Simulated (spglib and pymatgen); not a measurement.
Space group P-62m (No. 189); a = b = 4.827 Å, c = 4.511 Å, α = β = 90.00°, γ = 120.00°

```tsv
atom	site	symmetry	x	y	z
Mg	1b	-62m	0.0000	0.0000	0.5000
Pd	3f	m2m	0.0000	0.3352	0.0000
Pd	2d	-6..	0.3333	0.6667	0.5000
```

**Question.** Decompose the zone-centre vibrations into irreducible representations and say which are IR or Raman active.

**Answer.** Point group -6m2, 6 atoms in the primitive cell, 18 modes. Γ = A1' + A2' + 5E' + A1'' + 3A2'' + E''. Acoustic: E' + A2''. IR active: 4E' + 2A2''. Raman active: A1' + 4E' + E''. Silent: A2' + A1''. (Labels as in phonopy's character tables, standard setting.)

Structure: Materials Project mp-977059, relaxed with DFT. Analysis: spglib and pymatgen, 0.01 Å.
